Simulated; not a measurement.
# 1T-CaClBr monolayer in a perpendicular field

Wanted: the out-of-plane response of the 1T-CaClBr monolayer. A positive field points along +c.

Main program and level: unnamed code; plane-wave DFT, PBE-D3(BJ), built-in PAW, in the first sound run; inputs show where later runs differ.

Most raw output is cut from this account.

### 1. Starting point

The cell holds 3 atoms: 1 Br, 1 Ca and 1 Cl. Cell: a = 4.016 Å, b = 4.016 Å, c = 21.135 Å, α = 90.0°, β = 90.0°, γ = 120.0°. Vacuum lies along c.

### 2. Relaxation

The starting cell is a guess, so the in-plane lattice and the atoms are relaxed first, with the slab cut off from its images along the normal. The program lengthens the vector along the normal by itself, so c and the volume that it reports differ from the typed ones.

The input, input.yaml:

```yaml
crystal:
  lattice:
    - [4.016226, 0.0, 0.0]
    - [-2.008113, 3.4781537433, 0.0]
    - [0.0, 0.0, 21.1347903358]
  atoms:
    - { symbol: Br, position: [0.6666666667, 0.3333333333, 0.4258381492] }
    - { symbol: Ca, position: [0.0, 0.0, 0.5076126207] }
    - { symbol: Cl, position: [0.3333333333, 0.6666666667, 0.5741618508] }
  periodic: [true, true, false]
kpoints:
  mp_grid: { grid: [12, 12, 1] }
hamiltonian:
  xc: pbe
  dispersion: d3bj
scf:
  occupations: { method: fermi_dirac, width: 0.05 }
  convergence: { dr2_threshold: 1.0e-09 }
relax:
  f_tol: 0.004
  max_steps: 90
  cell: {}
output:
  write_potential: true
  write_density: true
  volumetric_format: npy
```

Launch:

```sh
> dft run input.yaml --threads 2 --pin off --max-ram 3072MiB --backend cpu --events-out ev --progress --plain --runs-dir out
```

Wall time 2.7 min (2 threads of Arm Neoverse N1, shared host); peak memory 0.61 GiB; 2.3 min of CPU time.

Relaxation path:

| step | energy less that of the first step (eV) | largest force component (eV/Å) | volume (Å³) |
| --- | --- | --- | --- |
| 1 | 0.0000 | 0.3480 | 420.04 |
| 2 | -0.0231 | 0.1740 | 431.43 |
| 3 | -0.0304 | 0.0883 | 438.83 |
| 4 | -0.0327 | 0.0553 | 446.53 |
| 5 | -0.0333 | 0.0024 | 446.52 |
| 6* | -0.0335 | 0.0024 | 446.52 |

Relaxation steps marked * repeat the geometry before them on a plane-wave basis chosen anew for their cell, so energy and pressure can jump there.

The run keeps the 6 symmetry operations that it works with, so distortions that break them were not tested.

| cell as run | before | after | change |
| --- | --- | --- | --- |
| a (Å) | 4.016 | 4.141 | +3.1 % |
| b (Å) | 4.016 | 4.141 | +3.1 % |

The atoms that moved most (Å, along periodic axes as changes of fractional coordinates times the final cell, across vacuum about the mean position):

| atom | dx | dy | dz | length |
| --- | --- | --- | --- | --- |
| Br1 | 0.000 | 0.000 | 0.080 | 0.080 |
| Cl3 | 0.000 | 0.000 | -0.056 | 0.056 |
| Ca2 | 0.000 | 0.000 | -0.025 | 0.025 |

Final coordinates:

```cif
data_structure
_symmetry_space_group_name_H-M 'P 1'
_symmetry_Int_Tables_number 1
_cell_length_a 4.1409
_cell_length_b 4.1409
_cell_length_c 30.0696
_cell_angle_alpha 90.000
_cell_angle_beta 90.000
_cell_angle_gamma 120.000
_cell_volume 446.52
loop_
_atom_site_label
_atom_site_type_symbol
_atom_site_fract_x
_atom_site_fract_y
_atom_site_fract_z
_atom_site_occupancy
Br1 Br 0.66667 0.33333 0.30198 1
Ca2 Ca 0.00000 0.00000 0.35597 1
Cl3 Cl 0.33333 0.66667 0.40170 1
```

This step gave:

```yaml
gap_on_the_k_mesh: 5.129 eV
```

The lattice constant a goes from 4.016 to 4.141 Å.

### 3. Atoms held, field 0

A sawtooth potential applies the field, turning back in the middle of the vacuum. With the dipole correction the typed value is the field outside the slab. The induced dipole is small, so the SCF threshold is tight.

The cell differs from the one that the last finished run ended in (c 30.070 → 20.999 Å).

The input, input.yaml:

```yaml
crystal:
  lattice:
    - [4.1408678746, 0.0, 0.0]
    - [-2.0704339373, 3.5860967731, 0.0]
    - [0.0, 0.0, 20.9987561044]
  atoms:
    - { symbol: Br, position: [0.6666666667, 0.3333333333, 0.4285968157] }
    - { symbol: Ca, position: [0.0, 0.0, 0.5059111026] }
    - { symbol: Cl, position: [0.3333333333, 0.6666666667, 0.5714031843] }
kpoints:
  mp_grid: { grid: [12, 12, 1] }
  band_path:
    path: [[0, 0, 0], [0.5, 0, 0], [0.33333333, 0.33333333, 0], [0, 0, 0]]
    npoints: 16
hamiltonian:
  xc: pbe
  dispersion: d3bj
scf:
  occupations: { method: fermi_dirac, width: 0.05 }
  convergence: { dr2_threshold: 1.0e-10 }
efield:
  axis: 3
  dipole_correction: true
  ramp_position: 0.97
  ramp_width: 0.06
  amplitude: 0
output:
  dos: { projected: true, e_range: [-6, 5] }
  bader: true
  write_potential: true
  write_density: true
  volumetric_format: npy
  elf: true
```

The job ended after 64 s (2 threads; peak memory 0.48 GiB; 57 s of CPU time).

This step gave:

* dipole along the normal: 0.02154 e·Å
* gap along the path: 5.129 eV
* smallest direct gap along the path: 5.515 eV
* step between the vacuum levels: -0.2625 eV
* ionisation energy, upper face: 7.499 eV
* electron affinity, upper face: 2.370 eV
* ionisation energy, lower face: 7.761 eV
* gap, the smaller of path and mesh: 5.129 eV

Running mean over a fixed 2.8 Å (it still follows the layers) of the planar mean; the ramp of the sawtooth is left out. Electron's electrostatic potential energy less the Fermi level against z:

| z (Å) | electron's electrostatic potential energy less the Fermi level (eV) |
| --- | --- |
| 3.0 | 5.19 |
| 3.5 | 5.19 |
| 4.0 | 5.19 |
| 4.5 | 5.19 |
| 5.0 | 5.19 |
| 5.5 | 5.19 |
| 6.0 | 5.17 |
| 6.5 | 5.07 |
| 7.0 | 4.57 |
| 7.5 | 2.85 |
| 8.0 | 0.638 |
| 8.5 | -0.975 |
| 9.0 | -2.69 |
| 9.5 | -4.73 |
| 10.0 | -5.57 |
| 10.5 | -5.24 |
| 11.0 | -4.87 |
| 11.5 | -4.17 |
| 12.0 | -2.28 |
| 12.5 | -0.226 |
| 13.0 | 1.45 |
| 13.5 | 3.21 |
| 14.0 | 4.48 |
| 14.5 | 4.85 |
| 15.0 | 4.92 |
| 15.5 | 4.93 |
| 16.0 | 4.93 |
| 16.5 | 4.93 |
| 17.0 | 4.93 |
| 17.5 | 4.93 |
| 18.0 | 4.93 |

The density of states has structure finer than the step of the table below, so its rows give means over 0.25 eV, whole bins alone (the curve runs from -6 to 3.43 eV). Peaks (eV: height): -4.570: 8.97, -4.210: 54.8, -3.880: 21.6, -3.490: 24.0, -3.050: 13.3.

Table of density of states by energy, zero at the Fermi level of the run, which the smearing sets inside the gap; means over each step:

energy (eV), density of states (states/eV a cell) and a bar:
```
    -5.00        0.0 
    -4.75        2.6 ########
    -4.50        5.5 ##################
    -4.25        8.4 ###########################
    -4.00        7.5 ########################
    -3.75        1.1 ####
    -3.50        5.7 ###################
    -3.25        3.0 ##########
    -3.00        9.2 ##############################
    -2.75        5.0 ################
    -2.50        0.4 #
    -2.25        0.0 
    -2.00        0.0 
    -1.75        0.0 
    -1.50        0.0 
    -1.25        0.0 
    -1.00        0.0 
    -0.75        0.0 
    -0.50        0.0 
    -0.25        0.0 
     0.00        0.0 
     0.25        0.0 
     0.50        0.0 
     0.75        0.0 
     1.00        0.0 
     1.25        0.0 
     1.50        0.0 
     1.75        0.0 
     2.00        0.0 
     2.25        0.0 
     2.50        0.3 #
     2.75        2.3 #######
     3.00        3.8 ############
     3.25        1.7 #####
```

Projected DOS per atom over height of the atomic layer and energy from the Fermi level. Layers: Br Ca Cl from below.

Values in states/eV, 22 rows by 3 columns, each cell a mean:
```
0.1 0.2 0.0
0.0 0.0 0.0
0.0 0.0 0.0
0.0 0.0 0.0
0.0 0.0 0.0
0.0 0.0 0.0
0.0 0.0 0.0
0.0 0.0 0.0
0.0 0.0 0.0
0.0 0.0 0.0
0.0 0.0 0.0
0.0 0.0 0.0
0.0 0.0 0.0
0.0 0.0 0.0
5.1 0.0 0.9
4.3 0.0 0.7
1.6 0.0 1.3
1.4 0.1 6.8
0.8 0.3 3.2
0.1 0.1 0.5
0.0 0.0 0.0
0.0 0.0 0.0
```
Columns: height of the atomic layer (Å) from 9 to 12.0 (not evenly spaced); rows upwards: energy from the Fermi level (eV) from -5.96 to 3.4.

The electronic bands at the labelled points (eV, zero at the Fermi level of the run, which the smearing sets inside the gap):

| point | band 9 | band 10 | band 11 | band 12 | band 13 | band 14 | band 15 | band 16 |
| --- | --- | --- | --- | --- | --- | --- | --- | --- |
| Γ | -3.87 | -2.93 | -2.57 | -2.57 | 2.95 | 3.31 | 3.31 | 3.74 |
| halfway | -3.87 | -3.37 | -2.81 | -2.79 | 2.87 | 3.83 | 3.86 | 4.08 |
| M | -3.89 | -3.48 | -3.05 | -2.97 | 2.56 | 4.20 | 4.43 | 4.95 |
| halfway | -4.02 | -3.45 | -3.21 | -3.04 | 2.94 | 3.99 | 4.15 | 4.81 |
| K | -4.10 | -3.41 | -3.40 | -3.07 | 3.60 | 3.61 | 3.89 | 4.81 |
| halfway | -3.93 | -3.44 | -2.92 | -2.83 | 3.13 | 3.41 | 4.16 | 4.26 |
| Γ | -3.87 | -2.93 | -2.57 | -2.57 | 2.95 | 3.31 | 3.31 | 3.74 |

ELF in the ca plane at fractional y = 0.000, with atoms of Ca within 0.2 Å of it. It is the smooth field of the valence electrons, not physical close to the nuclei.

Ten even steps from '0' (0.00) to '9' (0.85), each cell a mean:
```
00000000000000000179999300000000000000000000
00000000000000111038995100000000000000000000
00000000000012455212321133210000000000000000
00000000000135788731002576531000000000000000
00000000000246889862015888742100000000000000
00000000000246899862016888752100000000000000
00000000000136788851014787642000000000000000
00000000000023566410101355421000000000000000
00000000000001232115762011100000000000000000
00000000000000000069998200000000000000000000
00000000000000000189999400000000000000000000
```
Columns run along c (16.0 Å, from fractional 0.16 to 0.92 of the cell), rows up along a (4.1 Å). Atoms in or near the plane, at fractional coordinates: Ca at (0.51, 0.00).

Valence density in the ca plane at fractional y = 0.000, with atoms of Ca within 0.2 Å of it. It is the smooth field of the valence electrons, not physical close to the nuclei.

Ten steps, logarithmic in the rise over the least value, from '0' (0.0 e/Å³) to '9' (6.5 e/Å³), each cell a mean:
```
00000000000000000268997310000000000000000000
00000000000000011146774210000000000000000000
00000000000000112223332111000000000000000000
00000000000001222221112222100000000000000000
00000000000001233321112332110000000000000000
00000000000001233321112332210000000000000000
00000000000001233221112222100000000000000000
00000000000000122222222221100000000000000000
00000000000000011134553211000000000000000000
00000000000000001257886310000000000000000000
00000000000000000269997410000000000000000000
```
Columns run along c (16.0 Å, from fractional 0.16 to 0.92 of the cell), rows up along a (4.1 Å). Atoms in or near the plane, at fractional coordinates: Ca at (0.51, 0.00).

Electrostatic potential energy in the ca plane at fractional y = 0.000, with atoms of Ca within 0.2 Å of it. With pseudopotentials it is smooth inside the atoms' cores, unlike the true potential.

Values in eV, 6 rows by 16 columns, each cell a mean:
```
  3   3   3   3   3   1 -11 -24 -12   0   2   3   3   3   3   3
  3   3   3   3   3   1  -3  -9  -3   1   2   3   3   3   3   3
  3   3   3   3   2  -1  -1  -1  -1   1   3   3   3   3   3   3
  3   3   3   3   2   0  -1  -2  -1   1   3   3   3   3   3   3
  3   3   3   3   3   1  -5 -15  -5   1   2   3   3   3   3   3
  3   3   3   3   3   1 -12 -25 -14   0   2   3   3   3   3   3
```
Columns run along c (16.0 Å, from fractional 0.16 to 0.92 of the cell; values clipped at the 3rd and 97th percentile), rows up along a (4.1 Å). Atoms in or near the plane, at fractional coordinates: Ca at (0.51, 0.00).

The gap is 5.13 eV, with the valence edge 7.50 eV and the conduction edge 2.37 eV under the upper vacuum level.

### 4. Atoms held, field 0.03 V/Å

Changes to input.yaml since step 3:

```diff
@@ -25,6 +25,4 @@
   ramp_width: 0.06
-  amplitude: 0
+  amplitude: 0.03
 output:
-  dos: { projected: true, e_range: [-6, 5] }
-  bader: true
   write_potential: true
@@ -32,2 +30 @@
   volumetric_format: npy
-  elf: true
```

Elapsed: 5.9 min, on 2 threads; peak memory 0.45 GiB; 36 s of CPU time.

The dipole is 0.0313 e·Å, 0.00974 e·Å from its value without field, and the gap 5.138 eV.

### 5. Single point, field -0.03 V/Å

Changes to input.yaml since step 4:

```diff
@@ -25,3 +25,3 @@
   ramp_width: 0.06
-  amplitude: 0.03
+  amplitude: -0.03
 output:
```

The job ended after 6.2 min (2 threads; peak memory 0.46 GiB; 36 s of CPU time).

The dipole is 0.0118 e·Å, -0.00974 e·Å from its value without field, and the gap 5.120 eV.

### 6. Atoms held, field 0.15 V/Å

Changes to input.yaml since step 5:

```diff
@@ -25,3 +25,3 @@
   ramp_width: 0.06
-  amplitude: -0.03
+  amplitude: 0.15
 output:
```

Wall time 4.7 min (2 threads); peak memory 0.44 GiB; 37 s of CPU time.

The dipole is 0.0703 e·Å, 0.0487 e·Å from its value without field, and the gap 5.174 eV.

### 7. Single point, field 0.25 V/Å

Changes to input.yaml since step 6:

```diff
@@ -25,3 +25,3 @@
   ramp_width: 0.06
-  amplitude: 0.15
+  amplitude: 0.25
 output:
```

The job ended after 3.3 min (2 threads; peak memory 0.46 GiB; 37 s of CPU time).

The dipole is 0.103 e·Å, 0.0812 e·Å from its value without field, and the gap 5.203 eV.

### 8. Atoms held, field -0.25 V/Å

Changes to input.yaml since step 7:

```diff
@@ -25,4 +25,6 @@
   ramp_width: 0.06
-  amplitude: 0.25
+  amplitude: -0.25
 output:
+  dos: { projected: true, e_range: [-6, 5] }
+  bader: true
   write_potential: true
@@ -30 +32,2 @@
   volumetric_format: npy
+  elf: true
```

Elapsed: 83 s, on 2 threads; peak memory 0.46 GiB; 59 s of CPU time.

The dipole is -0.0597 e·Å, -0.0812 e·Å from its value without field, and the gap 5.050 eV.

### 9. Response, atoms held

This step: plane-wave DFT, PBE-D3(BJ), built-in PAW; response to a field along the normal, atoms held.

The dipoles give the slope, and the difference of two potentials shows where the field is screened.

This step gave:

```
equivalent conductor thickness p/(ε₀AE) : 3.958 Å
distance between the outer atoms        : 2.999 Å
```

The dipole of the cell by applied field:

| applied field (V/Å) | dipole of the cell (e·Å) |
| --- | --- |
| -0.250 | -0.0597 |
| -0.030 | 0.0118 |
| 0.000 | 0.0215 |
| 0.030 | 0.0313 |
| 0.150 | 0.0703 |
| 0.250 | 0.103 |

Local field over the applied field, running mean. From the potentials at -0.03 and 0.03 V/Å; running mean over 2.5 Å. Local field over applied field against z:

z (Å), local field over applied field and a bar from the least value:
```
     4.08      1.000 ##############################
     4.37      1.000 ##############################
     4.81      0.999 ##############################
     5.10      0.998 ##############################
     5.54      0.993 ##############################
     5.83      0.986 #############################
     6.12      0.972 #############################
     6.56      0.931 ###########################
     6.85      0.881 #########################
     7.15      0.812 #######################
     7.58      0.681 #################
     7.87      0.587 ##############
     8.31      0.447 ########
     8.60      0.366 #####
     8.90      0.303 ##
     9.33      0.252 
     9.62      0.244 
     9.92      0.249 
    10.35      0.263 #
    10.65      0.273 #
    11.08      0.288 ##
    11.37      0.301 ##
    11.67      0.323 ###
    12.10      0.386 ######
    12.40      0.448 ########
    12.69      0.524 ###########
    13.12      0.651 ################
    13.42      0.736 ####################
    13.85      0.852 ########################
    14.14      0.910 ##########################
    14.44      0.950 ############################
    14.87      0.981 #############################
    15.17      0.990 ##############################
    15.46      0.995 ##############################
    15.89      0.998 ##############################
    16.19      0.999 ##############################
    16.62      1.000 ##############################
    16.92      1.000 ##############################
```

Electrons, planar mean, per unit field. The induced electron density by z:

z (Å), induced electron density (e/Å³ per V/Å) and a bar from the least value:
```
     4.08    0.00000 ##############
     4.52    0.00000 ##############
     4.96    0.00001 ##############
     5.40    0.00002 ##############
     5.83    0.00006 ##############
     6.27    0.00017 ###############
     6.71    0.00045 ################
     7.15    0.00110 ###################
     7.58    0.00235 #########################
     8.02    0.00348 ##############################
     8.46    0.00231 #########################
     8.90    0.00073 ##################
     9.33   -0.00001 ##############
     9.77   -0.00136 ########
    10.21   -0.00107 #########
    10.79    0.00042 ################
    11.23    0.00097 ###################
    11.67    0.00016 ###############
    12.10   -0.00088 ##########
    12.54   -0.00249 ###
    12.98   -0.00314 
    13.42   -0.00187 ######
    13.85   -0.00082 ###########
    14.29   -0.00032 #############
    14.73   -0.00011 ##############
    15.17   -0.00004 ##############
    15.60   -0.00001 ##############
    16.04    0.00000 ##############
    16.48    0.00000 ##############
    16.92    0.00000 ##############
```

The smaller of the gaps on the path and on the k-mesh, counted as 0 under 0.03 eV; in a wide-gap layer a fall can come from a state in the tilted vacuum. The gap by applied field:

| applied field (V/Å) | gap (eV) |
| --- | --- |
| -0.250 | 5.05 |
| -0.030 | 5.12 |
| 0.000 | 5.13 |
| 0.030 | 5.14 |
| 0.150 | 5.17 |
| 0.250 | 5.20 |

By hand: between -0.03 and 0.03 V/Å the dipole changes by 0.01949 e·Å, a slope of 0.3248 e·Å²/V. A perfect conductor of thickness t has p = ε₀AEt, so t = 180.95 × 0.3248 / 14.850 = 3.96 Å (e/ε₀ = 180.95 V·Å, A in Å²).

The induced dipole is that of a conductor 3.96 Å thick.

### 10. With spin-orbit coupling

This step: plane-wave DFT, PBE, fully relativistic PAW with spin-orbit coupling.

Heavy atoms split their bands by spin-orbit coupling, so this run uses fully relativistic files and two-component states.

The input, input.yaml:

```yaml
crystal:
  lattice:
    - [4.1408678746, 0.0, 0.0]
    - [-2.0704339373, 3.5860967731, 0.0]
    - [0.0, 0.0, 20.9987561044]
  atoms:
    - { symbol: Br, position: [0.6666666667, 0.3333333333, 0.4285968157] }
    - { symbol: Ca, position: [0.0, 0.0, 0.5059111026] }
    - { symbol: Cl, position: [0.3333333333, 0.6666666667, 0.5714031843] }
kpoints:
  mp_grid: { grid: [12, 12, 1] }
  band_path: { path: [[0, 0, 0], [0.12, 0, 0]], npoints: 24 }
hamiltonian:
  xc: pbe
  pseudopotentials: { kind: paw_fr }
magnetization:
  noncollinear: true
  spin_orbit: true
scf:
  occupations: { method: fermi_dirac, width: 0.05 }
  convergence: { dr2_threshold: 1.0e-09 }
efield:
  axis: 3
  dipole_correction: true
  ramp_position: 0.97
  ramp_width: 0.06
  amplitude: 0
output:
  write_potential: true
  write_density: true
  volumetric_format: npy
```

Wall time 2.7 min (2 threads); peak memory 1.1 GiB; 2.7 min of CPU time.

Numbers from this step:

| Property | Result |
| --- | --- |
| gap on the k-mesh | 4.976 eV |
| dipole along the normal | 0.02137 e·Å |
| gap along the path | 5.361 eV |
| step between the vacuum levels | -0.2604 eV |
| ionisation energy, upper face | 7.346 eV |
| ionisation energy, lower face | 7.606 eV |
| gap, the smaller of path and mesh | 4.976 eV |

The electronic bands at the labelled points (eV, zero at the Fermi level of the run, which the smearing sets inside the gap):

| point | band 21 | band 22 | band 23 | band 24 | band 25 | band 26 | band 27 | band 28 |
| --- | --- | --- | --- | --- | --- | --- | --- | --- |
| Γ | -2.67 | -2.67 | -2.47 | -2.47 | 2.89 | 2.89 | 3.26 | 3.26 |
| halfway | -2.73 | -2.67 | -2.51 | -2.50 | 2.98 | 2.99 | 3.22 | 3.23 |
| end | -2.87 | -2.69 | -2.60 | -2.57 | 3.06 | 3.06 | 3.31 | 3.32 |

The gap is 4.98 eV, with the valence edge 7.35 eV and the conduction edge 2.37 eV under the upper vacuum level.

### 11. Spin splitting near the zone centre, field 0

This step: plane-wave DFT, PBE, fully relativistic PAW with spin-orbit coupling; spin splitting near the zone centre.

Levels that meet at the zone centre are followed outwards; a split that grows in proportion to k gives the Rashba parameter as ΔE/2k.

This step gave:

```
largest split over 2k that stays linear in k : 0 eV Å
```

Groups of levels that meet at the zone centre and whose split, tested at two k, grows in proportion to k or stays under 1 meV; groups that fail this test are left out. Spin splitting, by row:

| level at the first point (eV from the Fermi level) | states | split at k = 0.026 1/A (eV) | split over 2k (eV Å) |
| --- | --- | --- | --- |
| -2.467 | 2 | 1.00e-4 | 0 |

(Part 1 of 2 ends here.)

[Logs are printed without paths, hosts, clocks, repeated set-up lines and the standing remarks that a program may print on its own settings, such as how far it seeks lower states.]

[Hosts, paths, dates, database ids (printed as entryN), source tags and the programs' standing remarks are cut or masked in the printed files.]

[Maps of the electrostatic potential energy from the program leave out the sawtooth potential of an applied field or a dipole correction, so their vacuum need not be flat; planar profiles and work functions include it.]
